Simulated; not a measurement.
Output of an unnamed-code run (abridged):

```
WARN dft: RAYON_NUM_THREADS=1 ignored (pool sized by the plan → 1); use --threads N
Pseudopotentials: kind: paw
Pseudopotential: Ni, paw, valence charge 18
Crystal: 1 atoms, lattice volume = 10.806 Å³
Basis set: ecut = 420 eV, 181 PW (Γ), exchange–correlation on 36×36×36 points (8 copies of the dense FFT grid, shifted against one another)
Bands: 14, of which v1, the nominal top of the filled ones, is band 9 counted from 1 (8 counted from 0)
Symmetry: 48 space group operations
Space group: Fm-3m (ITA 225), of the structure as read, at distance tolerance 2.2e-5 Å
Magnetic group: BNS 225.116 (UNI 1618), of the structure as read, at distance tolerance 2.2e-5 Å
k-points: 145 of 4096
Initial density: superposition of atomic densities (chi_scale 0.1, normalization cell)
Starting moments: Σ|m| = 1 μB on 1 of 1 site
Initial wavefunctions: pseudopotential atomic-orbital guess
Eigensolver: davidson
Functional: x = pbe(κ = 0.804, μ = 0.2195149727645171), c = pbe(β = 0.06672455060314922)
SCF iter   1: F=—  HF=-5839.012493 eV  |F-HF|=—  |Δ(HF+E_count)|=         —  Δρ=6.26e-2 (↑4.31e-2 ↓6.26e-2)  dr2=7.15e-1  dr2_m=1.48e-2  M=0.873 μB ∫|m|=0.934 μB  β_m=0.30  ethr=3.10e-3  ⟨swp⟩=5.3  Hψ=21389  notcnv=0
Mixer restart at iter 1: flushing history
all-band conjugate gradients solve this SCF's bands
preconditioner: auto → none
SCF iter   2: F=—  HF=-5838.860988 eV  |F-HF|=—  |Δ(HF+E_count)|=   1.52e-1  Δρ=4.44e-2 (↑3.46e-2 ↓4.44e-2)  dr2=2.96e-1  dr2_m=9.97e-3  M=0.796 μB ∫|m|=0.858 μB  β_m=0.24  ethr=3.10e-3  ⟨swp⟩=2.7  Hψ=8631  notcnv=0  defer=147
SCF iter   3: F=—  HF=-5839.027871 eV  |F-HF|=—  |Δ(HF+E_count)|=   1.67e-1  Δρ=1.94e-2 (↑1.22e-2 ↓1.94e-2)  dr2=2.82e-2  dr2_m=6.73e-3  M=0.800 μB ∫|m|=0.867 μB  β_m=0.52  ethr=1.64e-3  ⟨swp⟩=2.5  Hψ=6897  notcnv=0  defer=148
SCF iter   4: F=—  HF=-5839.569216 eV  |F-HF|=—  |Δ(HF+E_count)|=   5.41e-1  Δρ=3.53e-2 (↑7.34e-3 ↓3.53e-2)  dr2=7.46e-2  dr2_m=3.32e-2  M=0.676 μB ∫|m|=0.760 μB  β_m=0.62  ethr=1.57e-4  ⟨swp⟩=2.3  Hψ=7537  notcnv=0  defer=152
SCF iter   5: F=—  HF=-5839.667281 eV  |F-HF|=—  |Δ(HF+E_count)|=   9.81e-2  Δρ=3.10e-2 (↑6.10e-3 ↓3.10e-2)  dr2=6.85e-2  dr2_m=2.17e-2  M=0.629 μB ∫|m|=0.717 μB  β_m=0.25  ethr=1.57e-4  ⟨swp⟩=2.1  Hψ=6470  notcnv=0  defer=156
SCF iter   6: F=—  HF=-5839.607238 eV  |F-HF|=—  |Δ(HF+E_count)|=   6.00e-2  Δρ=5.08e-3 (↑2.61e-3 ↓5.08e-3)  dr2=4.77e-4  dr2_m=8.03e-4  M=0.665 μB ∫|m|=0.747 μB  β_m=0.72  ethr=1.57e-4  ⟨swp⟩=2.0  Hψ=5617  notcnv=0  defer=127
SCF iter   7: F=—  HF=-5839.724990 eV  |F-HF|=—  |Δ(HF+E_count)|=   1.18e-1  Δρ=8.14e-3 (↑8.14e-3 ↓7.82e-3)  dr2=7.71e-6  dr2_m=6.31e-3  M=0.597 μB ∫|m|=0.686 μB  β_m=0.72  ethr=2.65e-6  ⟨swp⟩=2.7  Hψ=9296  notcnv=0  defer=161
SCF iter   8: F=—  HF=-5839.724471 eV  |F-HF|=—  |Δ(HF+E_count)|=   5.19e-4  Δρ=1.73e-3 (↑1.73e-3 ↓6.87e-4)  dr2=3.59e-4  dr2_m=3.08e-5  M=0.601 μB ∫|m|=0.691 μB  β_m=0.83  ethr=4.28e-8  ⟨swp⟩=2.4  Hψ=8119  notcnv=0  defer=161
SCF iter   9: F=—  HF=-5839.724546 eV  |F-HF|=—  |Δ(HF+E_count)|=   7.52e-5  Δρ=2.31e-4 (↑1.86e-4 ↓2.31e-4)  dr2=1.10e-5  dr2_m=5.58e-8  M=0.600 μB ∫|m|=0.691 μB  β_m=0.91  ethr=4.28e-8  ⟨swp⟩=2.0  Hψ=6802  notcnv=0  defer=161
SCF iter  10: F=—  HF=-5839.724548 eV  |F-HF|=—  |Δ(HF+E_count)|=   1.52e-6  Δρ=5.72e-5 (↑8.25e-6 ↓5.72e-5)  dr2=2.36e-7  dr2_m=7.31e-8  M=0.600 μB ∫|m|=0.691 μB  β_m=0.96  ethr=4.28e-8  ⟨swp⟩=2.2  Hψ=5181  notcnv=0  defer=161
SCF iter  11: F=—  HF=-5839.724548 eV  |F-HF|=—  |Δ(HF+E_count)|=   3.26e-8  Δρ=7.45e-6 (↑2.18e-6 ↓7.45e-6)  dr2=1.99e-9  dr2_m=2.24e-9  M=0.600 μB ∫|m|=0.691 μB  β_m=0.98  ethr=1.31e-9  ⟨swp⟩=2.3  Hψ=5670  notcnv=0  defer=161
SCF iter  12: F=-5839.724548 eV  HF=-5839.724548 eV  |F-HF|=1.18e-11  |Δ(HF+E_count)|=  9.64e-11  Δρ=5.32e-7 (↑9.14e-8 ↓5.32e-7)  dr2=1.78e-11  dr2_m=8.11e-12  M=0.600 μB ∫|m|=0.691 μB  ethr=1.11e-11  ⟨swp⟩=3.9  Hψ=14023  notcnv=0
SCF 1 converged in 12 iterations: F = -5839.724548 eV  dr2 = 1.78e-11
SCF converged after 12 iterations
Magnetization: 0.6004 μB (9.3002 up, 8.6998 down)
Absolute magnetization: 0.6918 μB (∫|ρ↑−ρ↓|, with the PAW one-centre terms)
Spin contamination: 0.0065 ħ² per cell (⟨S²⟩ above its minimum at these occupations)
Per-site moments (μB) at R_I (Å): [(0.6388384049603821, 1.0236388891440185)]
Free energy (F): -5839.724548 eV
Harris-Foulkes:  -5839.724548 eV  (|F-HF|=1.18e-11)
Internal energy: -5839.716303 eV  (E = F + TS)
E sigma→0 (E₀):  -5839.720425 eV
Entropy (-TS):   -0.008244 eV (-8.244 meV/atom)
Fermi energy:    18.351112 eV
--- Per-component energies (eV) ---
  E_band       = -281.645154
  E_kinetic    = 282.280918
  E_local      = -3425.898588  (includes V_loc(G=0)·N_el)
  E_nonlocal   = 635.517057
  E_hartree    = 1430.447306
  E_xc         = -84.870285
  E_vxc        = -109.445233  (∫ρ·V_xc dr)
  E_paw        = -1629.612192  (= ΣΔE_a)
  E_vpaw       = -524.994154  (= ΣTr[D̂ρ^β])
  E_aug_tail   = 0.000556  (compensation charges beyond the density's cutoff)
  E_ewald      = -3047.581075
  E_smearing   = -0.008244  (= −TS)
  E_closure    = 0.000000  (closes the sum)
  Σ components = -5839.724548   (vs F -5839.724548, Δ=0.00e0)
--- Forces (eV/Å), atoms counted from 1 ---
  atom   1  Ni    -0.00000000    -0.00000000     0.00000000
  max |Σ_I F_I| component: 6.98e-32 eV/Å
--- Stress (GPa, compression-positive) ---
        1.339575      -0.000000       0.000000
       -0.000000       1.339575       0.000000
        0.000000      -0.000000       1.339575
  P = ⅓ Tr σ = 1.3396 GPa (13.396 kbar)
  The stress holds the Pulay correction. Without it, at fixed plane waves, as pw.x and ABINIT print it: P = 1.2809 GPa
--- Band table (eV; the first three rows and the last of 290) ---
  k-point 0 ↑: bands = ["-85.3205", "-45.5752", "-45.5752", "-45.5752", "9.1687", "15.8812", "15.8812", "15.8812", "17.0857", "17.0857", "41.8854", "45.9118", "45.9118", "45.9118"]
  k-point 1 ↑: bands = ["-85.3192", "-45.5838", "-45.5765", "-45.5765", "9.3225", "15.8408", "15.9159", "15.9159", "17.0708", "17.0708", "41.3797", "44.0721", "45.5077", "45.5077"]
  k-point 2 ↑: bands = ["-85.3154", "-45.6083", "-45.5800", "-45.5800", "9.7751", "15.7345", "16.0038", "16.0038", "17.0423", "17.0423", "39.0517", "42.9632", "44.8068", "44.8068"]
  k-point 144 ↓: bands = ["-84.4676", "-44.9404", "-44.9404", "-44.8756", "14.8730", "15.8072", "15.8072", "17.5527", "18.7354", "26.2203", "26.2203", "28.4527", "29.5391", "48.5675"]
```

The structure:

```xyz
1
Lattice="0.0000 1.7547 1.7547 1.7547 0.0000 1.7547 1.7547 1.7547 0.0000" Properties=species:S:1:pos:R:3 pbc="T T T"
Ni     0.0000     0.0000     0.0000
```
Moments meant for the start (each program seeds them in its own way; μB, in the order of the atoms Ni): 1.0.

**Question.** Reconstruct the input of this run.

**Answer.** Other spellings and defaults could give the same log, and not every line can be read from it. The input that was run (DFT, PBE, plane waves, default PAW files):

Input for the unnamed code:
```yaml
crystal:
  lattice:
    - [0.000000, 1.754720, 1.754720]
    - [1.754720, 0.000000, 1.754720]
    - [1.754720, 1.754720, 0.000000]
  atoms:
    - { symbol: Ni, position_ang: [0.000000, 0.000000, 0.000000], spin: 1.0 }
basis:
  ecutwfc: 420.0
kpoints:
  mp_grid: { grid: [16, 16, 16] }
hamiltonian:
  xc: pbe
  pseudopotentials: { kind: paw }
magnetization:
  spin_polarized: true
scf:
  occupations: { method: gaussian, width: 0.1 }
output:
  forces: true
  eigenvalues: true
  stress: true
```

The starting cell has typed, rounded lattice constants, without a prior relaxation at this level. Its lattice was rescaled by up to half a per cent. With one magnetic atom in the cell only a parallel order is possible. The unnamed code's pressure includes its estimate of the finite-basis (Pulay) stress.

The unnamed code is a program for electronic structure.
